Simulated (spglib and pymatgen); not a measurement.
The cell below is in an arbitrary setting: basis, origin, orientation and order of atoms are not standard.

```xyz
7
Lattice="-3.2866 -0.7063 2.8468 0.4190 1.8604 -2.4629 -1.9847 -6.6866 -7.3586" Properties=species:S:1:pos:R:3 pbc="T T T"
Cu    -4.1268    -4.4381    -2.3918
Cu    -1.8656    -5.7215    -6.9161
Cu    -1.9859    -0.2839     1.1105
Cu    -2.0218    -3.1890    -3.0599
Ti    -2.9962    -5.0798    -4.6539
Ti    -0.8715    -0.9570    -1.1781
Ti    -3.1362    -2.5159    -0.7713
```

Find the space group, the conventional cell and the occupied Wyckoff positions.

Tetragonal, point group 4/mmm, Pearson symbol tI14; the primitive cell holds 7 atoms. Sites, in one of the equivalent choices of origin:

Space group I4/mmm (No. 139); a = 3.115 Å, b = 3.115 Å, c = 19.794 Å, α = 90.00°, β = 90.00°, γ = 90.00°

| atom | site | symmetry | x | y | z |
|---|---|---|---|---|---|
| Ti | 4e | 4mm | 0.0000 | 0.0000 | 0.2928 |
| Ti | 2a | 4/mmm | 0.0000 | 0.0000 | 0.0000 |
| Cu | 4e | 4mm | 0.0000 | 0.0000 | 0.4293 |
| Cu | 4e | 4mm | 0.0000 | 0.0000 | 0.1343 |

The structure is the DFT-relaxed one (GGA, GGA+U or r2SCAN) of Materials Project entry mp-2643. Worked out with spglib and pymatgen to 0.01 Å.
